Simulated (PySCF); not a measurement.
CCl2F2, SMILES ClC(F)(F)Cl (connectivity only; charge and spin as stated), charge +1, multiplicity 2. Atoms are numbered in the order given.

```xyz
5

F      0.0000     1.0731    -1.2319
C      0.0000     0.0000    -0.5276
F      0.0000    -1.0731    -1.2319
Cl    -1.3162     0.0000     0.7453
Cl     1.3162     0.0000     0.7453
```
Charge +1, spin multiplicity 2.

The structure is a stationary point at B3LYP-D3(BJ)/def2-SVP. The spin state was assumed, not searched.

These are PBE0/def2-TZVP (PySCF) values and carry that method's errors.

ESP charges are fitted to the potential on shells at 1.4 to 2.0 van der Waals radii. Atomic charges (e):

```tsv
atom	Löwdin	ESP fit	Mulliken spin
F1	0.34	0.16	0.00
C2	-1.04	-0.18	-0.03
F3	0.34	0.16	0.00
Cl4	0.68	0.43	0.52
Cl5	0.68	0.43	0.52
```

Computed Mayer and Wiberg (Löwdin basis) orders of the bonds:
```
bond    Mayer  Wiberg
------  -----  ------
F1–C2    1.29    2.01
C2–F3    1.29    2.01
C2–Cl4   0.99    1.50
C2–Cl5   0.99    1.50
```
